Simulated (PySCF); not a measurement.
Gas-phase reaction: 2 TaOF3 + 4 FO → 2 TaF5 + 3 O2

Method: PySCF energies (xtb for GFN2) plus ideal-gas RRHO corrections (1 bar). † marks an energy on the PBE0/def2-TZVP geometry and frequencies; other levels use their own. CCSD(T) freezes the core. Open shells (unrestricted): FO (multiplicity 2, electronic degeneracy 4), O2 (multiplicity 3); the rest are closed-shell singlets. GFN2 has no spin-polarisation term. Spin-orbit splitting is ignored; it lowers the true energy and changes the entropy of FO. Ta: scalar-relativistic def2 core potential, no spin-orbit coupling. TaOF3: computed as isolated molecules; such fragments, hydroxides, amides, oligomers or adducts are transient or little studied in the gas. CCSD(T) isn't extrapolated to the basis-set limit; its ΔH°(298 K) is -1406.9 kJ in def2-SVP and -1369.4 kJ in def2-TZVPP. The harmonic model lacks anharmonicity and excited electronic states, which grow with temperature; levels with a mode under 35 cm⁻¹ are left out. Soft modes under 120 cm⁻¹ make the harmonic entropy rough for TaF5.

ΔH° and ΔS° at 298 K: BLYP/def2-TZVP† -1303 kJ, -205 J/K; CCSD(T)/def2-TZVPP† -1369 kJ, -205 J/K; GFN2-xTB -1411 kJ, -211 J/K.

Task: With the heat capacities included, give log10 K (1 bar) at 800, 1200, 1400, 1600, 2500 K from BLYP/def2-TZVP†, CCSD(T)/def2-TZVPP†, GFN2-xTB.

Result: 
| T (K) | BLYP/def2-TZVP† | CCSD(T)/def2-TZVPP† | GFN2-xTB |
|---|---|---|---|
| 800 | 74.6 | 78.9 | 81.3 |
| 1200 | 46.3 | 49.2 | 50.7 |
| 1400 | 38.3 | 40.8 | 42.0 |
| 1600 | 32.3 | 34.4 | 35.5 |
| 2500 | 17.1 | 18.5 | 19.1 |
